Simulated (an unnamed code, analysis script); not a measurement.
**From E(q) to J by hand: a linear Re chain, spacing 2.823 Å**

Spin spirals of a linear Re chain, spacing 2.823 Å were computed at several wavevectors. Derive the leading couplings by hand from a few of them, and predict one that is withheld.

Calculated with the unnamed code; LDA, PAW set soft_1.

## Step 1: The structure

The cell holds 1 atom: 1 Re. Cell: a = 12.000 Å, b = 12.000 Å, c = 2.823 Å, α = 90.0°, β = 90.0°, γ = 90.0°. An idealised lattice of chosen spacing, in vacuum. Vacuum lies along a and b. The structure's axis is c.

## Step 2: One of the runs

The input, input.yaml:

```yaml
crystal:
  lattice:
    - [12.0, 0.0, 0.0]
    - [0.0, 12.0, 0.0]
    - [0.0, 0.0, 2.823]
  atoms:
    - { symbol: Re, position: [0.5, 0.5, 0.0], spin: 2.41, spin_axis: [1.0, 0.0, 0.0] }
kpoints:
  mp_grid: { grid: [1, 1, 40] }
hamiltonian:
  xc: lda
  pseudopotentials: { kind: paw, paw: { folder: soft_1 }, xc_functional: pbe }
scf:
  occupations: { method: fermi_dirac, width: 0.1 }
  max_iter: 120
  convergence: { dr2_threshold: 1.0e-08 }
  lower_state_search: "off"
basis:
  ecutwfc: 420.0
magnetization:
  noncollinear: true
  spin_spiral: { q: [0.0, 0.0, 0.45] }
checkpoint:
  read: start
```

Command:

```bash
$ dft run input.yaml --threads 2 --pin off --max-ram 4096MiB --backend cpu --events-out ev --progress --plain --runs-dir out
```

Numbers of over 12 decimals in the logs are rounded to 6 here.

Output:

```text
Warning: checkpoint.read: spin treatment differs: saved collinear, current noncollinear; the saved charge density seeds this run and the saved magnetisation is carried along the axis that this deck's starting moments share; the saved density holds an absolute magnetisation of 3.3e0 μB; saved orbitals and DFT+U occupations are not carried; the saved PAW projector densities are carried along that axis
[...]
E_nonlocal   = 92.083737
  E_hartree    = 1792.740503
  E_xc         = -345.461683
  E_vxc        = -279.627312  (∫ρ·V_xc dr)
  E_paw        = -8447.775728  (= ΣΔE_a)
  E_vpaw       = -158.132605  (= ΣTr[D̂ρ^β])
  E_aug_tail   = 0.000055  (compensation charges beyond the density's cutoff)
  E_ewald      = 23.690621
  E_core_change = 0.319170  (= ΣΔE_core)
  E_smearing   = -0.068497  (= −TS)
  E_closure    = -0.000000  (closes the sum)
  Σ components = -10601.144334   (vs F -10601.144334, Δ=0.00e0)
[key lines of the parts left out:]
SCF converged after 8 iterations
Magnetization: |M| = 3.0889 μB,  M = (+3.0889, -0.0000, +0.0000) μB
Free energy (F): -10601.144334 eV
Fermi energy:    -3.479389 eV
```

Wall time 23 s (2 threads of Arm Neoverse V2, shared host); peak memory 1.1 GiB; 45 s of CPU time.

## Step 3: The energies

All runs are this input with another q; energies count from q = 0, for the one Re atom of the cell, with the moments at 90° to the axis. The moment in the atom's sphere stays within 15 % of 2.41 μB.

| q (reciprocal lattice) | E(q) − E(0) (meV) |
| --- | --- |
| (0, 0, 0.05) | -3.21 |
| (0, 0, 0.1) | -14.22 |
| (0, 0, 0.15) | -32.53 |
| (0, 0, 0.2) | -59.98 |
| (0, 0, 0.25) | -105.30 |
| (0, 0, 0.3) | -166.54 |
| (0, 0, 0.35) | -208.59 |
| (0, 0, 0.4) | -219.65 |
| (0, 0, 0.45) | -207.53 |
| (0, 0, 0.5) | ? |

Wanted: the energy at q = (0, 0, 0.5).

## Step 4: The model

With E = −Σ J_ij e_i·e_j over ordered pairs of unit vectors, a spiral of cone angle θ has e_i·e_j = cos²θ + sin²θ cos(2π q·n) for atoms a lattice vector n apart. So E(q) − E(0) = sin²θ Σ_shells J_s c_s(q), with c_s(q) = Σ_n [1 − cos(2π q·n)] over the vectors of shell s; here sin²θ = 1.

The nearest 3 shells of Re: 2 atoms at 2.82 Å, 2 atoms at 5.65 Å and 2 atoms at 8.47 Å.

| q | c_1 | c_2 | c_3 |
| --- | --- | --- | --- |
| (0, 0, 0.05) | 0.098 | 0.382 | 0.824 |
| (0, 0, 0.1) | 0.382 | 1.382 | 2.618 |
| (0, 0, 0.15) | 0.824 | 2.618 | 3.902 |
| (0, 0, 0.2) | 1.382 | 3.618 | 3.618 |
| (0, 0, 0.25) | 2 | 4 | 2 |
| (0, 0, 0.3) | 2.618 | 3.618 | 0.382 |
| (0, 0, 0.35) | 3.176 | 2.618 | 0.098 |
| (0, 0, 0.4) | 3.618 | 1.382 | 1.382 |
| (0, 0, 0.45) | 3.902 | 0.382 | 3.176 |
| (0, 0, 0.5) | 4 | 0 | 4 |

## Step 5: Solving for the couplings

3 wavevectors fix 3 couplings:

- 1.382 J_1 + 3.618 J_2 + 3.618 J_3 = -59.98 meV, at q = (0, 0, 0.2)
- 2.618 J_1 + 3.618 J_2 + 0.382 J_3 = -166.54 meV, at q = (0, 0, 0.3)
- 3.902 J_1 + 0.382 J_2 + 3.176 J_3 = -207.53 meV, at q = (0, 0, 0.45)

The solution is J_1 = -60.8 meV, J_2 = -3.07 meV and J_3 = 9.71 meV. The other points test it:

| q | from the model (meV) | computed (meV) |
| --- | --- | --- |
| (0, 0, 0.05) | 0.88 | -3.21 |
| (0, 0, 0.1) | -2.04 | -14.22 |
| (0, 0, 0.15) | -20.26 | -32.53 |
| (0, 0, 0.25) | -114.43 | -105.30 |
| (0, 0, 0.35) | -200.12 | -208.59 |
| (0, 0, 0.4) | -210.75 | -219.65 |

At the withheld point, 4 × (-60.8) + 0 × (-3.07) + 4 × (9.71) = -204 meV.

## Step 6: An ordering temperature

In mean field, classical unit spins order at k_BT = (2/3) J(q*), where J(q) = J(0) − Σ J_s c_s(q) and q* makes it largest. Here J(0) = 2 × (-60.8) + 2 × (-3.07) + 2 × (9.71) = -108 meV. On a grid of twelfths the sum Σ J_s c_s is lowest, -211 meV, at q* = (0, 0, 0.417) (or a point equivalent to it), so J(q*) = 102.2 meV. T = 2 × 102.2 / (3 × 0.08617) = 791 K.

## Step 7: What came out

```yaml
predicted_at_the_withheld_point: -204 meV
computed_there: -200 meV
j_1: -60.8 meV
j_2: -3.07 meV
j_3: 9.71 meV
mean_field_temperature_by_hand: 791 K
```

The model predicts -204 meV at the withheld point, and the run gave -200 meV, a miss of 1.7 % of the energy range. The points that fix the couplings were chosen among well-conditioned sets, weighing the miss at the visible test points against simple coefficients; there 3 shells miss by up to 12 meV, 5.6 % of the range. That is too much: this solution does not describe the spirals, and its couplings and temperature are no more than a scale. A least-squares fit of 3 shells to the points with a result, r.m.s. miss 7.1 meV, gives J_1 = -60.5, J_2 = -3.47 and J_3 = 8.85 meV and 784 K. In a sheet or chain isotropic couplings give no order above 0 K, so this temperature is only a scale. No spin–orbit coupling is included. Energies are free energies at a smearing of 0.1 eV, and with partly filled levels differences shift, at times strongly, as the smearing goes to zero. The cell was taken as built, with atoms unrelaxed. In doubt: the program's search for lower states was switched off, so a lower magnetic state than those reached may exist.

[Logs and program files are shortened in this print: banners, set-up blocks, solver, clock and traceback lines can be left out without a mark of their own.]

[Logs are printed without paths, hosts, clocks, repeated set-up lines and the standing remarks that a program may print on its own settings, such as how far it seeks lower states.]

[Hosts, paths, dates, database ids (printed as entryN), source tags and the programs' standing remarks are cut or masked in the printed files.]
